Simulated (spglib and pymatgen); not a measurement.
# NaHfScO$_{4}$: a form to analyse

Space group Pmc2₁ (No. 26); a = 3.1867 Å, b = 11.3093 Å, c = 9.5957 Å, α = β = γ = 90.00°

```tsv
atom	site	symmetry	x	y	z
Na	2b	m..	0.5000	0.0999	0.2556
Na	2a	m..	0.0000	0.5993	0.2434
Hf	2a	m..	0.0000	0.3614	0.0667
Hf	2a	m..	0.0000	0.1447	0.5798
Sc	2b	m..	0.5000	0.1378	0.9315
Sc	2b	m..	0.5000	0.3569	0.4208
O	2b	m..	0.5000	0.4027	0.2034
O	2a	m..	0.0000	0.0972	0.7902
O	2b	m..	0.5000	0.7352	0.1177
O	2a	m..	0.0000	0.2325	0.3875
O	2b	m..	0.5000	0.6738	0.4273
O	2a	m..	0.0000	0.1785	0.0736
O	2b	m..	0.5000	0.0356	0.5216
O	2a	m..	0.0000	0.4689	0.4809
```

Primitive lattice vectors (Å):
```
 3.1867   0.0000   0.0000
 0.0000  11.3093   0.0000
 0.0000   0.0000   9.5957
```

### Question
Compute the reciprocal basis b1, b2, b3 (a_i·b_j = 2π δ_ij).

### Answer
rows in 1/Å:
```
1.9717  0.0000  0.0000
0.0000  0.5556  0.0000
0.0000  0.0000  0.6548
```

Zone volume 0.7173 Å⁻³.

### Question
How many irreducible k-points remain of a Γ-centred 7×2×3 mesh, with time reversal?

### Answer
16 of 42.

Coordinates from mp-1220764 of the Materials Project (computed, not measured). Worked out with spglib and pymatgen to 0.01 Å.
